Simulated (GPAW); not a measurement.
# Mg/Pd(100) in an electric field, part 2 of 2

How does Mg/Pd(100) screen a perpendicular field?

GPAW 26.7.0; GPAW, PAW setups; slab in vacuum, relaxation (the session's first sound run).

So far. Step 5 (In a field): The dipole is now 0.00519 e Å, against 0.054 in the run without a field.

### Step 7. In a field

run.py

```python
import json
import numpy as np
from ase import Atoms
from gpaw import GPAW, PW
from gpaw.external import ConstantElectricField

slab = Atoms(
    ['Pd', 'Pd', 'Pd', 'Pd', 'Mg'],
    positions=[
        [1.37532, 1.37532, 8.00000],
        [0.00000, 0.00000, 9.94500],
        [1.37532, 1.37532, 11.97002],
        [-0.00000, 0.00000, 14.04288],
        [1.37532, 1.37532, 15.87243]],
    cell=[[2.75065, 0.0, 0.0], [0.0, 2.75065, 0.0], [0.0, 0.0, 24.03967]],
    pbc=[True, True, False])

slab.calc = GPAW(mode=PW(400), xc='PBE', kpts={'size': (11, 11, 1), 'gamma': True},
                 occupations={'name': 'fermi-dirac', 'width': 0.1}, nbands='200%',
                 convergence={'density': 1e-05}, maxiter=200,
                 poissonsolver={'dipolelayer': 'xy'},
                 external=ConstantElectricField(0.05, [0, 0, 1]),
                 symmetry={'tolerance': 1e-3}, txt='slab.txt')
result = {}
energy = slab.get_potential_energy()
fermi = slab.calc.get_fermi_level()
v = slab.calc.get_electrostatic_potential().mean((0, 1)) - fermi
n = slab.calc.get_pseudo_density().mean((0, 1))
L = slab.cell[2, 2]
z = np.arange(len(v)) * L / len(v)
low, high = slab.positions[:, 2].min(), slab.positions[:, 2].max()
below, above = np.interp([low - 5.8, high + 5.8], z, v)
slopes = [np.interp(x, z, np.gradient(v, z)) for x in (low - 5.8, high + 5.8)]
eps = np.array([[slab.calc.get_eigenvalues(k, s) for k in range(len(slab.calc.get_ibz_k_points()))]
                for s in range(slab.calc.get_number_of_spins())]) - fermi
top, bottom = eps[eps < 0].max(), eps[eps > 0].min()
dipole = slab.get_dipole_moment()[2]
print(f'energy {energy:.4f} eV, Fermi level {fermi:.4f} eV, dipole {dipole:.5f} e A')
print(f'potential 5.8 A off the faces, from the Fermi level: lower {below:.4f} eV, upper {above:.4f} eV')
print(f'slope of the potential there: lower {slopes[0]:.5f}, upper {slopes[1]:.5f} eV/A')
print(f'nearest levels on the mesh: {top:.4f} and {bottom:.4f} eV')
print('magnetic moment', round(slab.get_magnetic_moment(), 3))
result.update(energy=energy, fermi=fermi, dipole=dipole, below=below, above=above, slopes=slopes, edges=[top, bottom],
              z=z.tolist(), v=v.tolist(), n=n.tolist(), positions=slab.positions.tolist(),
              forces=slab.get_forces(apply_constraint=False).tolist(), moments=slab.get_magnetic_moments().tolist())
json.dump(result, open('result.json', 'w'))
```

Command:

```sh
$ OMP_NUM_THREADS=1 OPENBLAS_NUM_THREADS=1 python run.py
```

The program printed:

```text
energy -16.4516 eV, Fermi level 1.0560 eV, dipole 0.07794 e A
potential 5.8 A off the faces, from the Fermi level: lower 5.3731 eV, upper 3.5089 eV
slope of the potential there: lower -0.00001, upper 0.00032 eV/A
nearest levels on the mesh: -0.0004 and 0.0069 eV
magnetic moment 0.0
```

The job ended after 15 min (1 thread of Arm Neoverse N1, shared host; peak memory 0.48 GiB).

The electrostatic potential energy of an electron (without an applied field's), less the Fermi level, planar mean by z:

```
z (Å)  electrostatic potential energy of an electron (without an applied field's), less the Fermi level, planar mean (eV)
  0.0                                                                                                                4.44
  0.5                                                                                                                5.37
  1.0                                                                                                                5.37
  1.5                                                                                                                5.37
  2.0                                                                                                                5.37
  2.5                                                                                                                5.37
  3.0                                                                                                                5.37
  3.5                                                                                                                5.37
  4.0                                                                                                                5.37
  4.5                                                                                                                5.37
  5.0                                                                                                                5.36
  5.5                                                                                                                5.31
  6.0                                                                                                                5.15
  6.5                                                                                                                4.53
  7.0                                                                                                                2.05
  7.5                                                                                                               -7.47
  8.0                                                                                                               -18.9
  8.5                                                                                                               -7.81
  9.0                                                                                                              -0.961
  9.5                                                                                                               -9.69
 10.0                                                                                                               -19.0
 10.5                                                                                                               -6.51
 11.0                                                                                                              -0.538
 11.5                                                                                                               -8.90
 12.0                                                                                                               -19.3
 12.5                                                                                                               -7.28
 13.0                                                                                                              -0.312
 13.5                                                                                                               -7.06
 14.0                                                                                                               -19.5
 14.5                                                                                                               -10.3
 15.0                                                                                                               -2.86
 15.5                                                                                                               -7.71
 16.0                                                                                                               -11.6
 16.5                                                                                                               -4.40
 17.0                                                                                                               0.220
 17.5                                                                                                                2.27
 18.0                                                                                                                3.07
 18.5                                                                                                                3.36
 19.0                                                                                                                3.46
 19.5                                                                                                                3.49
 20.0                                                                                                                3.50
 20.5                                                                                                                3.51
 21.0                                                                                                                3.51
 21.5                                                                                                                3.51
 22.0                                                                                                                3.51
 22.5                                                                                                                3.51
 23.0                                                                                                                3.51
 23.5                                                                                                                3.51
```

### Step 8. Field on

Changes to run.py since step 7:

```diff
@@ -21,3 +21,3 @@
                  poissonsolver={'dipolelayer': 'xy'},
-                 external=ConstantElectricField(0.05, [0, 0, 1]),
+                 external=ConstantElectricField(0.1, [0, 0, 1]),
                  symmetry={'tolerance': 1e-3}, txt='slab.txt')
```

The program printed:

```text
energy -16.4562 eV, Fermi level 1.0607 eV, dipole 0.10197 e A
potential 5.8 A off the faces, from the Fermi level: lower 5.6510 eV, upper 3.2122 eV
slope of the potential there: lower -0.00005, upper 0.00028 eV/A
nearest levels on the mesh: -0.0008 and 0.0065 eV
magnetic moment 0.0
```

The job ended after 19 min (1 thread; peak memory 0.49 GiB).

The dipole is now 0.102 e Å, against 0.054 in the run without a field.

### Step 9. In a field

Changes to run.py since step 8:

```diff
@@ -21,3 +21,3 @@
                  poissonsolver={'dipolelayer': 'xy'},
-                 external=ConstantElectricField(0.1, [0, 0, 1]),
+                 external=ConstantElectricField(0.2, [0, 0, 1]),
                  symmetry={'tolerance': 1e-3}, txt='slab.txt')
```

The program printed:

```text
energy -16.4689 eV, Fermi level 1.0700 eV, dipole 0.15020 e A
potential 5.8 A off the faces, from the Fermi level: lower 6.2106 eV, upper 2.6182 eV
slope of the potential there: lower -0.00002, upper 0.00023 eV/A
nearest levels on the mesh: -0.0011 and 0.0012 eV
magnetic moment 0.0
```

Run time: 20 min. Hardware: 1 thread; peak memory 0.49 GiB.

The dipole is now 0.150 e Å, against 0.054 in the run without a field.

### Step 10. In a field

Changes to run.py since step 9:

```diff
@@ -21,3 +21,3 @@
                  poissonsolver={'dipolelayer': 'xy'},
-                 external=ConstantElectricField(0.2, [0, 0, 1]),
+                 external=ConstantElectricField(0.3, [0, 0, 1]),
                  symmetry={'tolerance': 1e-3}, txt='slab.txt')
```

The program printed:

```text
energy -16.4865 eV, Fermi level 1.0777 eV, dipole 0.19841 e A
potential 5.8 A off the faces, from the Fermi level: lower 6.7729 eV, upper 2.0276 eV
slope of the potential there: lower -0.00008, upper 0.00020 eV/A
nearest levels on the mesh: -0.0014 and 0.0041 eV
magnetic moment 0.0
```

Run time: 18 min. Hardware: 1 thread; peak memory 0.48 GiB.

The electrostatic potential energy of an electron (without an applied field's), less the Fermi level, planar mean oscillates, so the rows of the table below give means over windows of 2.04 Å about each position, cut where the curve ends. Its maxima inside the range that stand out by 2 % of the span (Å: eV): 2.0: 6.77, 9.0: -0.209, 10.9: -0.142, 13.0: -0.523, 15.0: -3.56. Its minima: 8.0: -18.0, 10.0: -18.8, 12.0: -19.3, 14.1: -20.3, 15.9: -13.2.

Table of electrostatic potential energy of an electron (without an applied field's), less the Fermi level, planar mean by z; means over each step:

```
z (Å)  electrostatic potential energy of an electron (without an applied field's), less the Fermi level, planar mean (eV)
 1.02                                                                                                                6.55
 3.06                                                                                                                6.77
 5.10                                                                                                                6.71
 7.14                                                                                                               -2.46
 9.18                                                                                                               -8.83
11.22                                                                                                               -8.71
13.26                                                                                                               -9.03
15.30                                                                                                               -8.85
17.34                                                                                                              -0.674
19.38                                                                                                                1.99
21.42                                                                                                                2.03
23.46                                                                                                                2.18
```

The dipole is now 0.198 e Å, against 0.054 in the run without a field.

### Step 11. The series

The members are put on one axis.

This step: induced dipole against applied field (GPAW 26.7.0).

Dipole along the normal against field:

```
field (V/Å)  dipole along the normal (e·Å)
     -0.200                        -0.0434
     -0.100                        0.00519
     -0.050                         0.0295
      0.000                         0.0536
      0.050                         0.0779
      0.100                          0.102
      0.200                          0.150
      0.300                          0.198
```

### Step 12. Results

| Property | Result |
| --- | --- |
| work function, upper and lower face | 3.811 and 5.093 eV |
| dipole along the normal | 0.0536 e Å |
| induced dipole per field | 0.484 e Å per V/Å |
| out-of-plane polarisability per area, α/(ε0 A) | 11.6 Å |

**Reading.** The field induces 0.484 e Å per V/Å, a polarisable thickness α/(ε0 A) of 11.6 Å beside 7.87 Å between the outermost nuclei. A perfect conductor would give the distance between its two image planes; a dielectric of thickness t gives t(1 - 1/ε). The two faces differ by 1.3 eV, the step that the slab's dipole makes (e p/(ε0 A) gives 1.3 eV), so the dipole layer is needed. The induced dipole is linear in the field over this range. The cell of 7.57 Å² holds one Mg, started on one chosen site; other sites and coverages weren't tried. The in-plane lattice was kept as typed, which isn't the functional's own and leaves some strain; spin-orbit coupling and temperature are left out.

[Logs are printed without paths, hosts, clocks, repeated set-up lines and the standing remarks that a program may print on its own settings, such as how far it seeks lower states.]

[Hosts, paths, dates, database ids (printed as entryN), source tags and the programs' standing remarks are cut or masked in the printed files.]
